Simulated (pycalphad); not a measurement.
All values are pycalphad results on the COST 507 light-alloy database (1999) (1 atm), not direct measurements. The database dates from 1999; later assessments differ in places, in temperatures and in the compounds included. Kinetics are ignored, which matters at the lower temperatures.

**Question.** How does the equilibrium phase assembly of Mg-0.64Cu-8.05Zn (at.%) change on cooling from 777 °C to 77 °C?

**Answer.** 
```
T (°C)              phases above              phases below
------  ------------------------  ------------------------
577.4                     liquid              hcp + liquid
404.3               hcp + liquid  hcp + LAVES_C36 + liquid
367.9   hcp + LAVES_C36 + liquid       hcp + liquid + MGZN
365.1        hcp + liquid + MGZN                hcp + MGZN
```
Changes were sought between steps of 25 K, so a narrower field can be missed.

Database names, with the compositions (at.%) that they take in these runs: LAVES_C36: Zn 50-53 Mg 34 Cu 13-17; MGZN: Mg 48 Zn 47 Cu 4.
